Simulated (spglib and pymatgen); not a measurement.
# Sc3B2Ir5 in P4/mbm

Space group P4/mbm (No. 127); a = b = 9.5830 Å, c = 3.0578 Å, α = β = γ = 90.00°

```json
[
 {"atom": "Sc", "site": "4g", "symmetry": "m.2m", "x": "0.3233", "y": "0.1767", "z": "0.0000"},
 {"atom": "Sc", "site": "2a", "symmetry": "4/m..", "x": "0.0000", "y": "0.0000", "z": "0.0000"},
 {"atom": "B", "site": "4g", "symmetry": "m.2m", "x": "0.1223", "y": "0.3777", "z": "0.0000"},
 {"atom": "Ir", "site": "8j", "symmetry": "m..", "x": "0.0703", "y": "0.2227", "z": "0.5000"},
 {"atom": "Ir", "site": "2c", "symmetry": "m.mm", "x": "0.0000", "y": "0.5000", "z": "0.5000"}
]
```

All Ir atoms are moved by 0.15 Å along [010], the rest is kept.

Which space group has the crystal after this change?

Orthorhombic, point group mm2 (order 4, from 16), Pearson symbol oP20. Sites in one of the equivalent settings:

Space group Pmc2₁ (No. 26); a = 3.058 Å, b = c = 9.583 Å, α = β = γ = 90.00°

```tsv
atom	site	symmetry	x	y	z
Sc	2a	m..	0.0000	0.0733	0.1767
Sc	2a	m..	0.0000	0.5733	0.3233
Sc	2a	m..	0.0000	0.7500	0.0000
B	2a	m..	0.0000	0.3723	0.1223
B	2a	m..	0.0000	0.1277	0.8777
Ir	2b	m..	0.5000	0.1797	0.7384
Ir	2b	m..	0.5000	0.3203	0.2929
Ir	2b	m..	0.5000	0.5273	0.0860
Ir	2b	m..	0.5000	0.0273	0.4453
Ir	2b	m..	0.5000	0.2500	0.0157
```

The structure is the DFT-relaxed one (GGA, GGA+U or r2SCAN) of Materials Project entry mp-1209011. By spglib and pymatgen, symprec 0.01 Å.
